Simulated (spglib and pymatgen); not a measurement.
## K(OsO$_{3}$)$_{2}$: one structure

K(OsO₃)₂: cubic, a = 10.1364 Å, b = 10.1364 Å, c = 10.1364 Å, α = 90.00°, β = 90.00°, γ = 90.00°.

Task: Compute d for (013) and (1 -2 1) and their interplanar angle.

Result: d(013) = 3.205 Å, d(1 -2 1) = 4.138 Å, angle between normals 82.6°; both lie in the zone [7 3 -1].

Task: Give the spacings of the planes (031) and (3 0 -2) and the angle between them.

Result: d(031) = 3.205 Å, d(3 0 -2) = 2.811 Å, angle between normals 100.1°; both lie in the zone [-2 1 -3].

Task: Give the spacings of the planes (1 2 -2) and (2 3 -1) and the angle between them.

Result: d(1 2 -2) = 3.379 Å, d(2 3 -1) = 2.709 Å, angle between normals 27.0°; both lie in the zone [4 -3 -1].

Coordinates from mp-4788 of the Materials Project (computed, not measured). (spglib and pymatgen; tolerance 0.01 Å.)
